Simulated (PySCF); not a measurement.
Gas-phase reaction: BH + 3 HF → BF3 + 4 H

Computed with PySCF (xtb for GFN2) and rigid-rotor harmonic-oscillator thermochemistry at 1 bar. Table values come from the NASA 1993 polynomials. † marks an energy on the PBE0/def2-TZVP geometry and frequencies; other levels use their own. Open shells (unrestricted): H (multiplicity 2); the rest are closed-shell singlets. GFN2 has no spin-polarisation term. B3LYP is the form with VWN-RPA correlation. The harmonic model lacks anharmonicity and excited electronic states, which grow with temperature; levels with a mode under 35 cm⁻¹ are left out. The table's entry may be an old estimate for BH (not checked at source).

ΔH° and ΔS° at 298 K: table 111 kJ, 20 J/K; B3LYP/def2-TZVP† 72 kJ, 21 J/K; BLYP/def2-TZVP† 72 kJ, 21 J/K; GFN2-xTB 169 kJ, 24 J/K.

**Question.** With the heat capacities included, give log10 K at 600, 1200, 1400, 1800, 2000 K for each.

**Answer.** 
| T (K) | table | B3LYP/def2-TZVP† | BLYP/def2-TZVP† | GFN2-xTB |
|---|---|---|---|---|
| 600 | -8.4 | -5.0 | -4.9 | -13.2 |
| 1200 | -2.9 | -1.1 | -1.1 | -5.1 |
| 1400 | -2.0 | -0.5 | -0.5 | -3.8 |
| 1800 | -0.7 | 0.5 | 0.5 | -2.1 |
| 2000 | -0.3 | 0.8 | 0.8 | -1.4 |
Ten kJ in ΔG° is worth 0.87 decades in K at 600 K and 0.26 at 2000 K. Holding ΔH° and ΔS° at their 298 K values would give -1.9 (table), -0.8 (B3LYP/def2-TZVP†), -0.8 (BLYP/def2-TZVP†) at 2000 K.
